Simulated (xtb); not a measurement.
H₅Si₂ (SMILES [SiH2-][SiH3]), charge -1, singlet, at a GFN2-xTB geometry. Base run: xtb with GFN2-xTB.

Here is a job for xtb.
```
$ xtb mol.xyz --gfn 2 --chrg -1 --json

# file mol.xyz
7

Si    -0.00976104     0.20719031     1.16555194
Si     0.00760232    -0.11378507    -1.03666789
H     -1.12804607    -0.64901443     1.68722910
H      1.12824422    -0.61446770     1.69998357
H      0.03093376    -1.29399949    -1.96731720
H     -1.16363399     0.60709433    -1.61871141
H      1.16272413     0.64271389    -1.60556086
```

Variants of this job, named by their change:

| change | ΔE vs base (kcal/mol) | HOMO-LUMO gap (eV) | G_solv (kcal/mol) | SCF cycles |
|---|---|---|---|---|
| base | 0.000 | 3.21 | - | 13 |
| alpb = water | … | … | … | 15 |
| alpb = methanol | -54.66 | 3.16 | -55.71 | 14 |
| etemp = 3000 | -0.060 | 3.21 | - | 12 |
| etemp = 1000 | 0.000 | 3.21 | - | 13 |

Problem. Fill in the missing entries.

Solution. 
- alpb = water, ΔE vs base (kcal/mol): -57.85
- alpb = water, HOMO-LUMO gap (eV): 3.15
- alpb = water, G_solv (kcal/mol): -59.85

ALPB and GBSA are two models with their own fitted parameters for each solvent, which aren't always the measured dielectric constant.
